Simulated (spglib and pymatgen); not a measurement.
# K2V2CoO7 structure problem

Consider the following.

```cif
data_Co2K4O14V4
_chemical_formula_sum 'K4 V4 Co2 O14'
_space_group_name_H-M_alt 'P 1'
_space_group_IT_number 1
_cell_length_a 8.58614
_cell_length_b 8.58614
_cell_length_c 5.71288
_cell_angle_alpha 90.000
_cell_angle_beta 90.000
_cell_angle_gamma 90.000
loop_
_space_group_symop_operation_xyz
  'x, y, z'
loop_
_atom_site_label
_atom_site_type_symbol
_atom_site_fract_x
_atom_site_fract_y
_atom_site_fract_z
_atom_site_occupancy
K1 K 0.16221 0.66221 0.50884 1
K2 K 0.66221 0.83779 0.49116 1
K3 K 0.83779 0.33779 0.50884 1
K4 K 0.33779 0.16221 0.49116 1
V1 V 0.64240 0.14240 0.95034 1
V2 V 0.14240 0.35760 0.04966 1
V3 V 0.35760 0.85760 0.95034 1
V4 V 0.85760 0.64240 0.04966 1
Co1 Co 0.50000 0.50000 0.00000 1
Co2 Co 0.00000 0.00000 0.00000 1
O1 O 0.00000 0.50000 0.15674 1
O2 O 0.50000 0.00000 0.84326 1
O3 O 0.14509 0.35491 0.75564 1
O4 O 0.35491 0.85491 0.24436 1
O5 O 0.85491 0.64509 0.75564 1
O6 O 0.64509 0.14509 0.24436 1
O7 O 0.32172 0.41076 0.16882 1
O8 O 0.41076 0.67828 0.83118 1
O9 O 0.67828 0.58924 0.16882 1
O10 O 0.58924 0.32172 0.83118 1
O11 O 0.82172 0.08924 0.83118 1
O12 O 0.91076 0.82172 0.16882 1
O13 O 0.17828 0.91076 0.83118 1
O14 O 0.08924 0.17828 0.16882 1
```

Task: Determine the space group and list the independent atoms.

Result: Tetragonal, point group -42m, Pearson symbol tP24; the primitive cell holds 24 atoms. Sites, in one of the equivalent choices of origin:

Space group P-42₁m (No. 113); a = b = 8.586 Å, c = 5.713 Å, α = β = γ = 90.00°

| atom | site | symmetry | x | y | z |
|---|---|---|---|---|---|
| K | 4e | ..m | 0.3378 | 0.1622 | 0.4912 |
| V | 4e | ..m | 0.1424 | 0.3576 | 0.0497 |
| Co | 2a | -4.. | 0.0000 | 0.0000 | 0.0000 |
| O | 2c | 2.mm | 0.0000 | 0.5000 | 0.1567 |
| O | 4e | ..m | 0.6451 | 0.1451 | 0.2444 |
| O | 8f | 1 | 0.0892 | 0.1783 | 0.1688 |

Coordinates from mp-1190373 of the Materials Project (computed, not measured). By spglib and pymatgen, symprec 0.01 Å.
